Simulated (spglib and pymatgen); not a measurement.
Space group P6₃/mmc (No. 194); a = 3.8457 Å, b = 3.8457 Å, c = 14.9700 Å, α = 90.00°, β = 90.00°, γ = 120.00°

| atom | site | symmetry | x | y | z |
|---|---|---|---|---|---|
| Pr | 4f | 3m. | 0.3333 | 0.6667 | 0.0926 |
| C | 2a | -3m. | 0.0000 | 0.0000 | 0.0000 |
| Br | 2d | -6m2 | 0.6667 | 0.3333 | 0.2500 |

The cell is strained by -3 % along [111]; perpendicular directions and fractional coordinates are kept.

Question: Give the symmetry of the changed crystal and its independent sites.

Answer: Monoclinic, point group 2/m (order 4, from 24), Pearson symbol mS16. Geometry alone; nothing is said of energy. Sites in one of the equivalent settings:

Space group C2/c (No. 15); a = 3.839 Å, b = 6.661 Å, c = 14.549 Å, α = γ = 90.00°, β = 90.84°

| atom | site | symmetry | x | y | z |
|---|---|---|---|---|---|
| Pr | 8f | 1 | 0.0000 | 0.3333 | 0.0926 |
| C | 4a | -1 | 0.0000 | 0.0000 | 0.0000 |
| Br | 4e | 2 | 0.0000 | 0.6667 | 0.2500 |

The structure is the DFT-relaxed one (GGA, GGA+U or r2SCAN) of Materials Project entry mp-568066. Analysis: spglib and pymatgen, 0.01 Å.
